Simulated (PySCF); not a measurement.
Gas-phase reaction: TaCl4NH2 + NO = TaCl3NH + N + HOCl

Computed with PySCF and rigid-rotor harmonic-oscillator thermochemistry at 1 bar. † marks an energy on the PBE0/def2-TZVP geometry and frequencies. MP2 and CCSD(T) freeze the core. Open shells (unrestricted): NO (multiplicity 2, electronic degeneracy 4), N (multiplicity 4); the rest are closed-shell singlets. Spin-orbit splitting is ignored; it lowers the true energy and changes the entropy of NO. B3LYP is the form with VWN-RPA correlation. Ta: scalar-relativistic def2 core potential, no spin-orbit coupling. TaCl4NH2, TaCl3NH: computed as isolated molecules; such fragments, hydroxides, amides, oligomers or adducts are transient or little studied in the gas. MP2 isn't extrapolated to the basis-set limit; its ΔH°(298 K) is 492.8 kJ in def2-SVP and 490.9 kJ in def2-TZVPP. CCSD(T) isn't extrapolated to the basis-set limit. The harmonic model lacks anharmonicity and excited electronic states, which grow with temperature; levels with a mode under 35 cm⁻¹ are left out. Soft modes under 120 cm⁻¹ make the harmonic entropy rough for TaCl4NH2, TaCl3NH.

ΔH° and ΔS° at 298 K: B3LYP/def2-TZVP† 519 kJ, 135 J/K; CCSD(T)/def2-SVP† 499 kJ, 135 J/K; HF/def2-TZVP† 329 kJ, 135 J/K; MP2/def2-SVP† 493 kJ, 135 J/K.

Question: With the heat capacities included, give log10 K (1 bar) at 500, 1000, 1200, 2000, 2500 K from B3LYP/def2-TZVP†, CCSD(T)/def2-SVP†, HF/def2-TZVP†, MP2/def2-SVP†.

Answer: 
```csv
T (K),B3LYP/def2-TZVP†,CCSD(T)/def2-SVP†,HF/def2-TZVP†,MP2/def2-SVP†
500,-47.2,-45.1,-27.4,-44.5
1000,-20.1,-19.1,-10.2,-18.8
1200,-15.6,-14.8,-7.4,-14.5
2000,-6.7,-6.2,-1.7,-6.0
2500,-4.0,-3.6,-0.1,-3.5
```
